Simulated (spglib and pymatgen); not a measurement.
# Pr2SiTeO4 structure problem

This cell was written in a non-standard basis with a shifted origin.

```yaml
crystal:
  lattice:
    - [0.00000, 0.00000, -11.27923]
    - [-6.36505, 0.00000, 11.27923]
    - [0.00000, 7.25512, 11.27923]
  atoms:
    - { symbol: O, position: [0.26206, 0.44787, 0.39896] }
    - { symbol: O, position: [0.81232, 0.22716, 0.74841] }
    - { symbol: O, position: [0.53386, 0.44787, 0.39896] }
    - { symbol: O, position: [0.11780, 0.76114, 0.59115] }
    - { symbol: O, position: [0.68904, 0.76114, 0.59115] }
    - { symbol: O, position: [0.24108, 0.22716, 0.74841] }
    - { symbol: O, position: [0.85462, 0.54043, 0.89896] }
    - { symbol: O, position: [0.65506, 0.22716, 0.09115] }
    - { symbol: O, position: [0.27506, 0.76114, 0.24841] }
    - { symbol: O, position: [0.80370, 0.44787, 0.44060] }
    - { symbol: O, position: [0.12642, 0.54043, 0.89896] }
    - { symbol: O, position: [0.84630, 0.76114, 0.24841] }
    - { symbol: O, position: [0.07550, 0.44787, 0.44060] }
    - { symbol: O, position: [0.66806, 0.54043, 0.94060] }
    - { symbol: O, position: [0.39626, 0.54043, 0.94060] }
    - { symbol: O, position: [0.08382, 0.22716, 0.09115] }
    - { symbol: Pr, position: [0.60278, 0.88187, 0.91978] }
    - { symbol: Pr, position: [0.10278, 0.88187, 0.91978] }
    - { symbol: Pr, position: [0.32734, 0.10643, 0.41978] }
    - { symbol: Pr, position: [0.86709, 0.60648, 0.20948] }
    - { symbol: Pr, position: [0.82734, 0.10643, 0.41978] }
    - { symbol: Pr, position: [0.06303, 0.38182, 0.13008] }
    - { symbol: Pr, position: [0.78769, 0.60648, 0.63008] }
    - { symbol: Pr, position: [0.14243, 0.38182, 0.70948] }
    - { symbol: Si, position: [0.60145, 0.38054, 0.91978] }
    - { symbol: Si, position: [0.10145, 0.38054, 0.91978] }
    - { symbol: Si, position: [0.32867, 0.60776, 0.41978] }
    - { symbol: Si, position: [0.82867, 0.60776, 0.41978] }
    - { symbol: Te, position: [0.54281, 0.89643, 0.59525] }
    - { symbol: Te, position: [0.23825, 0.09187, 0.09525] }
    - { symbol: Te, position: [0.38731, 0.09187, 0.74431] }
    - { symbol: Te, position: [0.69187, 0.89643, 0.24431] }
```

Problem. Find the space group, the conventional cell and the occupied Wyckoff positions.

Solution. Orthorhombic, point group mmm, Pearson symbol oP32; the primitive cell holds 32 atoms. Sites, in one of the equivalent choices of origin:

Space group Pbcm (No. 57); a = 6.365 Å, b = 7.255 Å, c = 11.279 Å, α = β = γ = 90.00°

| atom | site | symmetry | x | y | z |
|---|---|---|---|---|---|
| Pr | 4c | 2.. | 0.6123 | 0.2500 | 0.0000 |
| Pr | 4d | ..m | 0.1123 | 0.4603 | 0.2500 |
| Si | 4c | 2.. | 0.1136 | 0.2500 | 0.0000 |
| Te | 4d | ..m | 0.4023 | 0.0745 | 0.2500 |
| O | 8e | 1 | 0.2670 | 0.4214 | 0.0356 |
| O | 8e | 1 | 0.0463 | 0.7292 | 0.1141 |

The structure is the DFT-relaxed one (GGA, GGA+U or r2SCAN) of Materials Project entry mp-17750. (spglib and pymatgen; tolerance 0.01 Å.)
